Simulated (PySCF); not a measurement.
AlF, SMILES [F][Al] (connectivity only; charge and spin as stated), neutral, multiplicity 1. The structure is a stationary point at PBE0-D3(BJ)/def2-TZVPD.

Calculation: PySCF with PBE0-D3(BJ)/def2-TZVPD.

Harmonic wavenumbers (cm⁻¹): 781. Rotational constants (GHz): 16.35 (linear); symmetry number 1.

Question: Work out the zero-point energy and the ideal-gas rigid-rotor harmonic-oscillator thermochemistry at 298.15 K and 1 atm.

Answer: ZPE = ½ Σ hcν = ½ × 781 cm⁻¹ = 4.67 kJ/mol. H − E(el) = 13.57 kJ/mol. Entropy in J/(mol K): translation 156.49, rotation 57.70, vibration 0.93, total 215.13. G − E(el) = -50.57 kJ/mol. Cp = 31.95 J/(mol K).
